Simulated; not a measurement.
Worked example: self-consistent single point of Ba2MgH6 (P-3m1, 9 atoms in the cell) in the unnamed code.

Level of theory: HSE06 (plane waves, PAW; the unnamed code).

```yaml
crystal:
  lattice:
    - [5.84361, 0.00000, 0.00000]
    - [-2.92181, 5.06072, 0.00000]
    - [0.00000, 0.00000, 4.63815]
  atoms:
    - { symbol: Ba, position: [0.66667, 0.33333, 0.26704] }
    - { symbol: Ba, position: [0.33333, 0.66667, 0.73296] }
    - { symbol: Mg, position: [0.00000, 0.00000, 0.00000] }
    - { symbol: H, position: [0.82964, 0.65927, 0.77533] }
    - { symbol: H, position: [0.17036, 0.34073, 0.22467] }
    - { symbol: H, position: [0.34073, 0.17036, 0.77533] }
    - { symbol: H, position: [0.65927, 0.82964, 0.22467] }
    - { symbol: H, position: [0.82964, 0.17036, 0.77533] }
    - { symbol: H, position: [0.17036, 0.82964, 0.22467] }
```

Reference input (self-consistent single point, DFT, HSE06, plane waves, default PAW files): basis.ecutwfc = 30.9 Ry; kpoints.mp_grid.grid = 4 4 4; hamiltonian.xc = hse06; hamiltonian.pseudopotentials = {kind: paw}, with the files named one by one; scf.occupations.method = fixed. This run's input differs from it in these lines:

Input for the unnamed code:
```diff
@@ -17,3 +17,3 @@
 basis:
-  ecutwfc: 30.9 Ry
+  ecutwfc: 18.4 Ry
 kpoints:
```

Output (repeated stretches shortened):

```
   [... inner SCF lines left out ...]
SCF 1 stopped early in 3 iterations: F = -13921.442869 eV  dr2 = 9.35e-5
Functional: x = pbe(κ = 0.804, μ = 0.2195149727645171) + 0.25 (exact − pbe) at short range (hse, ω = 0.20786987370883472 Å⁻¹), c = pbe(β = 0.06672455060314922); HSE06 as pw.x's `hse` composes it (authors' and Libxc's form: `xc: wpbeh`)
Exchange kernel: α = 0.2500, screened, ω = 0.2079 Å⁻¹, Wigner–Seitz truncation, v(0) = 1045.5585 eV·Å³, q-mesh 4×4×4, nearest image of the exchange supercell L = 18.55 Å, pair-density grid 24×24×18, without the augmentation charges, whose exchange [...]
SCF 2 stopped early in 6 iterations: F = -13932.043807 eV  dr2 = 7.08e-7
hybrid outer 1: dexx = +7.011e-3 eV, tail = 1.46e-5 eV
Exchange kernel: α = 0.2500, screened, ω = 0.2079 Å⁻¹, Wigner–Seitz truncation, v(0) = 1045.5585 eV·Å³, q-mesh 4×4×4, nearest image of the exchange supercell L = 18.55 Å, pair-density grid 24×24×18, without the augmentation charges, whose exchange [...]
SCF 3 converged in 4 iterations: F = -13932.043841 eV  dr2 = 3.24e-10
hybrid outer 2: dexx = +1.544e-7 eV, tail = 5.24e-9 eV, Δε = 3.02e-3 eV (about 7.47e-5 eV left of the loop's levels), ΔF = 1.02e-3 eV/Å (tail 1.84e-4)
hybrid SCF converged: 2 outer / 10 inner (+3 warm-up), last move |dexx| = 1.54e-7 eV, tail = 5.24e-9 eV
Stability not checked (fock_operator)
Free energy (F): -13932.043841 eV
Frozen-core exchange: fock
Internal energy: -13932.043841 eV  (E = F + TS)
E sigma→0 (E₀):  -13932.043841 eV
Fermi energy:    4.185409 eV
--- Forces (eV/Å), atoms counted from 1 ---
  atom   1  Ba    -0.00000000    -0.00000000    -0.12936140
  atom   2  Ba     0.00000000     0.00000000     0.12936140
  atom   3  Mg     0.00000000    -0.00000000     0.00000000
  atom   4  H      0.00000000    -0.01807261     0.03369281
   [... lines left out ...]
  atom   9  H      0.01565134    -0.00903630    -0.03369281
--- Stress (GPa, compression-positive) ---
       -2.926286      -0.000000       0.000000
       -0.000000      -2.926286       0.000000
        0.000000       0.000000      -2.846851
  P = ⅓ Tr σ = -2.8998 GPa (-28.998 kbar)
  The stress holds the Pulay correction. Without it, at fixed plane waves, as pw.x and ABINIT print it: P = -6.7794 GPa
```

The run converged, with 13 iterations in all over 3 SCF loops. Against the reference run the free energy rises by 69.4 meV/atom, the pressure hardly changes (-2.97 to -2.90 GPa), the largest force goes from 0.134 to 0.129 eV/Å and the gap on the mesh goes from 3.792 to 3.771 eV.

The starting cell comes from a database of computed structures (which also holds hypothetical and non-ambient phases and stackings), without a prior relaxation at this level. Its lattice was rescaled by a random factor within 2.5 % of one. The unnamed code's pressure includes its estimate of the finite-basis (Pulay) stress. Without the estimate this run gives -6.78 GPa. The cutoff lies below the one recommended for these files.
